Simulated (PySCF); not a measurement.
PySCF job for C₃H₁₀N₂Si, SMILES NC/C=N/C[SiH3], PBE-D3(BJ)/def2-SVP. Geometry optimised at PBE-D3(BJ)/def2-SVP. The structure was generated by enumeration; whether it is a known compound was not checked. One conformer was computed; it need not be the lowest.

```python
import numpy as np
from pyscf import gto, scf, dft, df
from pyscf.hessian import thermo

mol = gto.M(
    atom='''
    N     3.17447069    0.81366325   -0.95957885
    C     2.23582330    0.55629098    0.13024474
    C     0.84515678    0.36054452   -0.41165068
    N     0.08776972   -0.59348388   -0.02091890
    C    -1.25542015   -0.67513073   -0.53943666
    Si   -2.49966526   -0.28842244    0.86088005
    H     3.34527449   -0.05545648   -1.48151197
    H     4.08516239    1.09990893   -0.58183392
    H     2.46365477   -0.30875630    0.80062750
    H     2.21315541    1.46257270    0.77909092
    H     0.53158807    1.10326490   -1.19119163
    H    -1.45902173    0.00292649   -1.40875763
    H    -1.46858028   -1.71784355   -0.86457708
    H    -3.90344324   -0.40160631    0.32540943
    H    -2.32652774   -1.25180004    2.00055967
    H    -2.27499070    1.11321937    1.35840368
    ''',
    basis='def2-SVP',
    charge=0,
    spin=0,
    max_memory=1600,
    verbose=3,
)
mf = dft.RKS(mol, xc='pbe').density_fit(auxbasis='def2-universal-jkfit')
mf.disp = 'd3bj'
mf.grids.level = 3
mf.conv_tol = 1e-11
mf.max_cycle = 100
mf.kernel()

# [left out here: the lines that compute and print the analytic Hessian (its translational invariance restored by hand, since the grid's response is missing), thermochemistry and intensities]
```

Program output:

```
[...]
      13   H                 0.02  0.01 -0.01   -0.00 -0.00  0.00   -0.00 -0.00  0.00
      14   H                -0.04  0.03  0.03    0.00 -0.00 -0.00   -0.00 -0.00 -0.00
      15   H                -0.02 -0.00 -0.01    0.00  0.00  0.00   -0.00 -0.00  0.01
Mode                                27                  28                  29
Irrep
Freq [cm^-1]                     1366.9708           1389.2623           1409.4484
Reduced mass [au]                   1.6382              1.1426              1.0871
Force const [Dyne/A]                1.8036              1.2993              1.2724
Char temp [K]                    1966.7666           1998.8392           2027.8825
Normal mode                   x     y     z       x     y     z       x     y     z
       0   N                -0.03 -0.02 -0.02   -0.01 -0.00 -0.00   -0.01 -0.00 -0.01
       1   C                 0.14  0.05  0.02    0.03  0.01  0.00    0.02  0.00 -0.08
       2   C                -0.06  0.01 -0.03   -0.02 -0.00 -0.01   -0.00  0.00 -0.01
       3   N                -0.03 -0.05  0.02   -0.02 -0.01  0.02   -0.01 -0.01  0.00
       4   C                 0.01  0.01 -0.02    0.07  0.02  0.06    0.01  0.00  0.00
       5  Si                -0.00  0.00  0.00   -0.00  0.00  0.00   -0.00  0.00  0.00
       6   H                 0.16  0.07 -0.12    0.02  0.01 -0.01    0.00 -0.00 -0.01
       7   H                -0.11 -0.06  0.21   -0.01 -0.01  0.03   -0.03 -0.01  0.06
       8   H                -0.34 -0.15 -0.06   -0.08 -0.05 -0.04   -0.11  0.41  0.54
       9   H                -0.39  0.02  0.05   -0.06  0.03 -0.03    0.06 -0.40  0.52
      10   H                 0.28  0.19 -0.01    0.10  0.06  0.01    0.05  0.05  0.02
      11   H                 0.01  0.11  0.08   -0.33 -0.50 -0.29   -0.02 -0.02 -0.01
      12   H                 0.13 -0.06  0.15   -0.23  0.25 -0.53   -0.01  0.01 -0.03
      13   H                 0.00 -0.00 -0.01   -0.00 -0.00  0.01    0.00 -0.00 -0.00
      14   H                 0.00 -0.00  0.00    0.00 -0.02 -0.01    0.00 -0.00 -0.00
      15   H                 0.00  0.00  0.00   -0.00  0.01 -0.01   -0.00  0.00 -0.00
Mode                                30                  31                  32
Irrep
Freq [cm^-1]                     1585.2288           1710.5891           2155.8235
Reduced mass [au]                   1.0948              8.9649              1.0281
Force const [Dyne/A]                1.6209             15.4557              2.8152
Char temp [K]                    2280.7914           2461.1569           3101.7500
Normal mode                   x     y     z       x     y     z       x     y     z
       0   N                -0.06  0.01  0.04    0.01  0.00 -0.00   -0.00 -0.00  0.00
       1   C                -0.01  0.02 -0.01    0.02  0.01 -0.00    0.00 -0.00 -0.00
       2   C                -0.00 -0.01  0.01   -0.15 -0.15  0.04    0.00  0.00 -0.00
       3   N                 0.01  0.01 -0.00    0.12  0.12 -0.04   -0.00 -0.00  0.00
       4   C                -0.00 -0.00 -0.00   -0.01 -0.00 -0.01    0.00 -0.00 -0.00
       5  Si                -0.00 -0.00  0.00   -0.00 -0.00 -0.00   -0.03  0.00 -0.00
       6   H                 0.66  0.15 -0.02   -0.04 -0.01  0.00    0.00  0.00 -0.00
       7   H                 0.30 -0.41 -0.43   -0.01  0.02  0.02   -0.00  0.00  0.00
       8   H                 0.03  0.03 -0.02   -0.07 -0.02  0.01    0.00 -0.00  0.00
       9   H                -0.01 -0.02  0.04    0.04 -0.00  0.01   -0.00 -0.00  0.00
      10   H                 0.01 -0.00  0.01    0.13 -0.00  0.07   -0.00  0.00 -0.00
      11   H                 0.00  0.00  0.00   -0.01  0.00  0.00   -0.01  0.00 -0.00
      12   H                -0.01  0.00 -0.00   -0.07  0.01 -0.00   -0.00 -0.00  0.00
      13   H                 0.00  0.00  0.00    0.00  0.00  0.00    0.84  0.07  0.32
      14   H                 0.00 -0.00  0.00    0.00 -0.00  0.00   -0.03  0.14 -0.16
      15   H                 0.00  0.00 -0.00    0.00  0.00 -0.00   -0.06 -0.31 -0.11
Mode                                33                  34                  35
Irrep
Freq [cm^-1]                     2170.9039           2183.3633           2875.7807
Reduced mass [au]                   1.0449              1.0481              1.0665
Force const [Dyne/A]                2.9015              2.9437              5.1967
Char temp [K]                    3123.4474           3141.3737           4137.6081
Normal mode                   x     y     z       x     y     z       x     y     z
       0   N                -0.00 -0.00 -0.00    0.00 -0.00  0.00    0.00  0.00 -0.00
       1   C                 0.00 -0.00  0.00   -0.00  0.00  0.00    0.00 -0.00  0.00
       2   C                -0.00 -0.00  0.00    0.00  0.00  0.00   -0.00  0.00 -0.00
       3   N                 0.00 -0.00 -0.00   -0.00 -0.00  0.00    0.00 -0.00  0.00
       4   C                 0.00  0.00  0.00   -0.00  0.00 -0.00    0.01 -0.03  0.06
       5  Si                 0.02  0.02  0.02   -0.01  0.03 -0.02    0.00 -0.00  0.00
       6   H                 0.00 -0.00 -0.00   -0.00  0.00 -0.00   -0.00  0.00  0.00
       7   H                -0.00  0.00  0.00    0.00  0.00 -0.00    0.00 -0.00 -0.00
       8   H                -0.00 -0.00  0.00    0.00  0.00 -0.00   -0.00  0.01 -0.01
       9   H                -0.00  0.00  0.00    0.00  0.00 -0.00    0.00 -0.00 -0.00
      10   H                 0.00  0.00  0.00   -0.00  0.00 -0.00    0.02 -0.02  0.03
      11   H                -0.00 -0.00  0.00    0.00  0.00 -0.01   -0.16  0.57 -0.72
      12   H                -0.00  0.01  0.00    0.00  0.00  0.00   -0.05 -0.25 -0.06
      13   H                -0.34 -0.02 -0.13    0.10  0.02  0.03   -0.01  0.00  0.00
      14   H                -0.02  0.15 -0.16    0.11 -0.60  0.71    0.00  0.00 -0.01
      15   H                -0.13 -0.82 -0.29   -0.05 -0.25 -0.10   -0.00  0.00 -0.00
Mode                                36                  37                  38
Irrep
Freq [cm^-1]                     2897.0827           2903.1272           2967.1537
Reduced mass [au]                   1.0845              1.0655              1.0981
Force const [Dyne/A]                5.3628              5.2910              5.6962
Char temp [K]                    4168.2570           4176.9536           4269.0735
Normal mode                   x     y     z       x     y     z       x     y     z
       0   N                -0.00 -0.00  0.00   -0.00  0.00  0.00    0.00 -0.00 -0.00
       1   C                 0.01 -0.01  0.01    0.02 -0.03  0.06   -0.01  0.08  0.02
       2   C                -0.02  0.05 -0.05    0.00 -0.01  0.01   -0.00  0.01 -0.00
       3   N                -0.00 -0.00 -0.00    0.00  0.00  0.00   -0.00 -0.00  0.00
       4   C                -0.00  0.00 -0.00    0.00  0.00 -0.00    0.00  0.00  0.00
       5  Si                -0.00  0.00  0.00   -0.00 -0.00  0.00   -0.00  0.00  0.00
       6   H                -0.00 -0.00 -0.00   -0.01  0.00 -0.00   -0.00  0.02  0.01
       7   H                -0.00  0.00  0.00    0.00  0.01  0.01    0.00 -0.00  0.00
       8   H                -0.04  0.15 -0.12   -0.20  0.68 -0.50    0.08 -0.27  0.22
       9   H                -0.00 -0.01 -0.01    0.01 -0.32 -0.21    0.01 -0.72 -0.51
      10   H                 0.27 -0.62  0.65   -0.06  0.12 -0.13    0.02 -0.04  0.04
      11   H                 0.02 -0.02  0.04   -0.00 -0.00  0.00    0.00 -0.00  0.00
      12   H                 0.00 -0.00 -0.00    0.00  0.01  0.00   -0.00 -0.00 -0.00
      13   H                 0.00 -0.00 -0.00    0.00  0.00 -0.00   -0.00 -0.00 -0.00
      14   H                 0.00 -0.00  0.00   -0.00  0.00 -0.00    0.00 -0.00 -0.00
      15   H                -0.00 -0.00  0.00    0.00  0.00 -0.00   -0.00 -0.00 -0.00
Mode                                39                  40                  41
Irrep
Freq [cm^-1]                     2994.1889           3414.1487           3497.8505
Reduced mass [au]                   1.0938              1.0514              1.0921
Force const [Dyne/A]                5.7776              7.2210              7.8725
Char temp [K]                    4307.9712           4912.1999           5032.6281
Normal mode                   x     y     z       x     y     z       x     y     z
       0   N                 0.00  0.00 -0.00   -0.04  0.03  0.02    0.04  0.05  0.04
       1   C                 0.00 -0.00  0.00   -0.00  0.00 -0.00    0.00  0.00  0.00
       2   C                -0.00 -0.00  0.00    0.00 -0.00  0.00   -0.00  0.00 -0.00
       3   N                 0.00  0.00 -0.00   -0.00  0.00 -0.00   -0.00 -0.00 -0.00
       4   C                 0.01  0.08  0.01   -0.00 -0.00  0.00    0.00  0.00  0.00
       5  Si                 0.00  0.00 -0.00    0.00 -0.00 -0.00   -0.00  0.00  0.00
       6   H                 0.00  0.00  0.00    0.10 -0.64 -0.41    0.10 -0.49 -0.29
       7   H                 0.00 -0.00  0.00    0.52  0.20  0.22   -0.67 -0.22 -0.28
       8   H                -0.00  0.00 -0.00    0.01 -0.01  0.00   -0.00 -0.00  0.00
       9   H                 0.00  0.00  0.00   -0.00 -0.01 -0.00   -0.00 -0.01 -0.01
      10   H                -0.01  0.01 -0.01    0.00  0.00 -0.00   -0.00 -0.00  0.00
      11   H                 0.04 -0.13  0.19   -0.00  0.00 -0.00    0.00  0.00  0.00
      12   H                -0.17 -0.87 -0.27   -0.00 -0.00 -0.00    0.00 -0.00  0.00
      13   H                -0.00 -0.00  0.00   -0.00  0.00  0.00    0.00 -0.00 -0.00
      14   H                -0.00 -0.00  0.00   -0.00 -0.00  0.00    0.00  0.00 -0.00
      15   H                -0.00 -0.01 -0.00   -0.00  0.00  0.00    0.00 -0.00 -0.00
temperature 298.1500 [K]
pressure 101325.00 [Pa]
Rotational constants [GHz] 10.83041 0.94813 0.91678
Symmetry number 1
Zero-point energy (ZPE) 0.12497 [Eh]   328103.556 [J/mol]
                           tot       elec      trans        rot        vib
Entropy [J/mol/K]       381.404      0.000    166.453    116.841     98.110
Cv [J/mol/K]            128.793      0.000     12.472     12.472    103.850
Cp [J/mol/K]            137.108      0.000     20.786     12.472    103.850
Internal energy [J/mol]                      3718.434   3718.434 343580.903
Internal energy [Eh]   -518.46269  -518.59639
Enthalpy [J/mol]                             6197.391   3718.434 343580.903
Enthalpy [Eh]          -518.46175
Gibbs free energy [J/mol]                  -43430.554 -31117.656 314329.419
Gibbs free energy [Eh] -518.50506
mode   freq/cm-1   IR/(km/mol)
   1       48.36         0.179
   2       95.97         2.649
   3      118.38         0.774
   4      141.38         0.538
   5      256.32        38.636
   6      266.75        29.440
   7      321.25        12.570
   8      461.02         6.895
   9      463.05         2.047
  10      507.92         9.773
  11      592.29        16.874
  12      711.98        18.480
  13      793.72       112.954
  14      815.15        58.276
  15      863.95        10.746
  16      879.29       233.239
  17      908.16        31.906
  18      914.64        35.289
  19      951.62         5.768
  20     1034.60        24.107
  21     1064.44         5.485
  22     1107.06         5.980
  23     1124.51         7.540
  24     1155.68         3.642
  25     1184.46         3.064
  26     1251.82         9.558
  27     1299.94         7.490
  28     1366.97        10.670
  29     1389.26        21.054
  30     1409.45         7.495
  31     1585.23        16.340
  32     1710.59        39.007
  33     2155.82       106.462
  34     2170.90        86.587
  35     2183.36        92.353
  36     2875.78        46.235
  37     2897.08        37.076
  38     2903.13        67.533
  39     2967.15        20.623
  40     2994.19         8.383
  41     3414.15         1.696
  42     3497.85         1.023
max |gradient| / (hartree/bohr): 3.923121173175412e-05
APT charges: [-0.4266  0.3093  0.3238 -0.4336 -0.0423  0.9911  0.1207  0.1132 -0.0724
 -0.0494 -0.0399 -0.0659 -0.0022 -0.2597 -0.2295 -0.2367]
```

Self-consistency was reached.

Cost: roughly 9 core-minutes.
